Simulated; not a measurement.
Subject: the energy change on adding Co to slab B from Co (hcp). Reaction: cell B + Co (hcp) → cell A. Negative: the products are lower in energy.

Cell A: a slab of TiN (rock salt, Fm-3m) cut along (100), 55 atoms, square cell of 9.01 Å (81.2 Å²), symmetry P4mm within 0.02 Å, 6.0 Å thick under 16 Å of vacuum, in-plane vectors held at the crystal's; planes from bottom to top: Ti9N9 × 3 | Co, its two faces unlike (dipole correction applied); added, foreign or displaced atoms, above the top plane: Co bound to 1 N at 1.77 Å; partly filled levels (a metallic host or states in the gap) with PBE; against B it holds Co more, on a cell with 18 atoms a plane; spin state with PBE: net moment 1.7 μB a cell, k-point mesh 3×3×1.
```yaml
crystal:
  lattice:
    - [9.00931, 0.00000, 0.00000]
    - [0.00000, 9.00931, 0.00000]
    - [0.00000, 0.00000, 22.21971]
  atoms:
    - { symbol: Ti, position: [0.16621, 0.16621, 0.36625] }
    - { symbol: N, position: [0.00035, 0.00035, 0.35756] }
    - { symbol: Ti, position: [0.99954, 0.99954, 0.45562] }
    - { symbol: N, position: [0.16639, 0.16639, 0.45630] }
    - { symbol: Ti, position: [0.16339, 0.16339, 0.54745] }
    - { symbol: N, position: [0.99983, 0.99983, 0.55411] }
    - { symbol: Ti, position: [0.16621, 0.50046, 0.36625] }
    - { symbol: N, position: [0.00001, 0.33333, 0.35718] }
    - { symbol: Ti, position: [0.00173, 0.33333, 0.45575] }
    - { symbol: N, position: [0.16639, 0.50027, 0.45630] }
    - { symbol: Ti, position: [0.16339, 0.50328, 0.54745] }
    - { symbol: N, position: [0.99788, 0.33333, 0.55318] }
    - { symbol: Ti, position: [0.16759, 0.83333, 0.36624] }
    - { symbol: N, position: [0.00035, 0.66632, 0.35756] }
    - { symbol: Ti, position: [0.99954, 0.66713, 0.45562] }
    - { symbol: N, position: [0.16685, 0.83333, 0.45574] }
    - { symbol: Ti, position: [0.16805, 0.83333, 0.54517] }
    - { symbol: N, position: [0.99983, 0.66683, 0.55411] }
    - { symbol: Ti, position: [0.50046, 0.16621, 0.36625] }
    - { symbol: N, position: [0.33333, 0.00001, 0.35718] }
    - { symbol: Ti, position: [0.33333, 0.00173, 0.45575] }
    - { symbol: N, position: [0.50027, 0.16639, 0.45630] }
    - { symbol: Ti, position: [0.50328, 0.16339, 0.54745] }
    - { symbol: N, position: [0.33333, 0.99788, 0.55318] }
    - { symbol: Ti, position: [0.50046, 0.50046, 0.36625] }
    - { symbol: N, position: [0.33333, 0.33333, 0.35951] }
    - { symbol: Ti, position: [0.33333, 0.33333, 0.45730] }
    - { symbol: N, position: [0.50027, 0.50027, 0.45630] }
    - { symbol: Ti, position: [0.50328, 0.50328, 0.54745] }
    - { symbol: N, position: [0.33333, 0.33333, 0.54872] }
    - { symbol: Ti, position: [0.49908, 0.83333, 0.36624] }
    - { symbol: N, position: [0.33333, 0.66666, 0.35718] }
    - { symbol: Ti, position: [0.33333, 0.66494, 0.45575] }
    - { symbol: N, position: [0.49982, 0.83333, 0.45574] }
    - { symbol: Ti, position: [0.49862, 0.83333, 0.54517] }
    - { symbol: N, position: [0.33333, 0.66878, 0.55318] }
    - { symbol: Ti, position: [0.83333, 0.16759, 0.36624] }
    - { symbol: N, position: [0.66632, 0.00035, 0.35756] }
    - { symbol: Ti, position: [0.66713, 0.99954, 0.45562] }
    - { symbol: N, position: [0.83333, 0.16685, 0.45574] }
    - { symbol: Ti, position: [0.83333, 0.16805, 0.54517] }
    - { symbol: N, position: [0.66683, 0.99983, 0.55411] }
    - { symbol: Ti, position: [0.83333, 0.49908, 0.36624] }
    - { symbol: N, position: [0.66666, 0.33333, 0.35718] }
    - { symbol: Ti, position: [0.66494, 0.33333, 0.45575] }
    - { symbol: N, position: [0.83333, 0.49982, 0.45574] }
    - { symbol: Ti, position: [0.83333, 0.49862, 0.54517] }
    - { symbol: N, position: [0.66878, 0.33333, 0.55318] }
    - { symbol: Ti, position: [0.83333, 0.83333, 0.36636] }
    - { symbol: N, position: [0.66632, 0.66632, 0.35756] }
    - { symbol: Ti, position: [0.66713, 0.66713, 0.45562] }
    - { symbol: N, position: [0.83333, 0.83333, 0.45563] }
    - { symbol: Ti, position: [0.83333, 0.83333, 0.54502] }
    - { symbol: N, position: [0.66683, 0.66683, 0.55411] }
    - { symbol: Co, position: [0.33333, 0.33333, 0.62819] }
```

Cell B: a slab of TiN (rock salt, Fm-3m) cut along (100), 54 atoms, square cell of 9.01 Å (81.2 Å²), symmetry P4/mmm within 0.02 Å, 4.4 Å thick under 16 Å of vacuum, in-plane vectors held at the crystal's; planes from bottom to top: Ti9N9 × 3; all atoms within 0.5 Å of the crystal's sites, so no reconstruction; spin state with PBE: no moments, k-point mesh 3×3×1.

Reference: Co (hcp, P6₃/mmc), 2 atoms in the cell; spin state with PBE: parallel moments, net moment 3.2 μB a cell, k-point mesh 30×30×16 on the run's own vectors. Conventional cell: a = b = 2.493 Å, c = 4.037 Å, α = β = 90.00°, γ = 120.00°.

Computed with an electronic-structure code (plane waves, PAW), the program's default PAW set, cutoff 420 eV. The structures are at rest with PBE, within the held lattices. Neutral cells; Fermi-Dirac smearing of at most 0.10 eV in the solids, energies taken to zero width. Larger cells are relaxed from a start prepared with the learned potential CHGNet, on a coarser mesh till forces fall under 0.03 eV/Å, which some starts already meet. A dispersion term (D3(BJ), or D4 for r2SCAN) was computed beside these levels and is taken off wherever the name lacks it. Nuclei at rest; no vibrational terms. The structures are the rest points that the relaxations reached, not proven lowest. No Hubbard U is applied. Spin states are those reached from the starting moments, not proven ground states. Values are for these cell sizes. Cell A has symmetry P4mm within 0.02 Å and got no random move, so less symmetric positions, which may lie lower, weren't tried.

Give the value at the level PBE.

2.80 eV, for cell B + Co (hcp) → cell A.

The program is an electronic-structure code.
